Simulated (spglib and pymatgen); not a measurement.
# LiMg$_{5}$: a form to analyse

```yaml
crystal:
  lattice:
    - [5.47299, 0.00000, 0.00000]
    - [-2.73649, 4.73975, 0.00000]
    - [0.00000, 0.00000, 5.06996]
  atoms:
    - { symbol: Li, position: [0.00000, 0.00000, 0.50000] }
    - { symbol: Mg, position: [0.00000, 0.67142, 0.00000] }
    - { symbol: Mg, position: [0.67142, 0.00000, 0.00000] }
    - { symbol: Mg, position: [0.32858, 0.32858, 0.00000] }
    - { symbol: Mg, position: [0.66667, 0.33333, 0.50000] }
    - { symbol: Mg, position: [0.33333, 0.66667, 0.50000] }
```

**Question.** Convert this structure to an XYZ file.

**Answer.** 
```xyz
6
Lattice="5.4730 0.0000 0.0000 -2.7365 4.7397 0.0000 0.0000 0.0000 5.0700" Properties=species:S:1:pos:R:3 pbc="T T T"
Li     0.0000     0.0000     2.5350
Mg    -1.8373     3.1824     0.0000
Mg     3.6747     0.0000     0.0000
Mg     0.8992     1.5574     0.0000
Mg     2.7365     1.5799     2.5350
Mg     0.0000     3.1598     2.5350
```

The structure is the DFT-relaxed one (GGA, GGA+U or r2SCAN) of Materials Project entry mp-1094558. Analysis: spglib and pymatgen, 0.01 Å.
